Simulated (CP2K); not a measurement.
The C K edge of trichloroethylene was computed by TDDFT (CP2K XAS_TDP, aug-pc-1, TDA) at these levels: PBE, PBEh(45%) and PBEh(45%) + GW2X. The first three lines of C2 (bonded to C, Cl and H) with a strength over 0.0015, energy in eV and strength:

```csv
run,first,second,third
1,269.64 (0.030),269.95 (0.002),270.23 (0.013)
2,282.08 (0.055),283.78 (0.046),285.74 (0.016)
3,287.01 (0.054),288.71 (0.045),290.67 (0.015)
```

Which run is which?

Run 1: PBE (0 % exact exchange). Run 2: PBEh(45%) (45 % exact exchange). Run 3: PBEh(45%) + GW2X (45 % exact exchange). Self-interaction lifts the core level, so the uncorrected lines rise with the share of exact exchange. The GW2X run keeps the spacings of its parent: 1.70 eV between the first two lines in run 3, 1.70 eV in run 2. Its shift is +4.93 eV, since the Kohn–Sham level at this share of exchange lies that far above the quasiparticle level.

Wall times in the study that this comes from, which may hold more runs than are used here (CP2K, core-level spectrum, C2HCl3, 6 atoms, basis aug-pc-1), all on 2 threads of Arm Neoverse V1, shared host:

| level | runs | wall time |
| --- | --- | --- |
| PBEh(45%), all-electron | 2 | 26 to 57 s each |
| PBE, all-electron | 1 | 42 s |

[Banner, clock and machine lines of the logs are left out without a mark of their own.]

[Logs are printed without paths, hosts, clocks, repeated set-up lines and the standing remarks that a program may print on its own settings, such as how far it seeks lower states.]

[Hosts, paths, dates, database ids (printed as entryN), source tags and the programs' standing remarks are cut or masked in the printed files.]
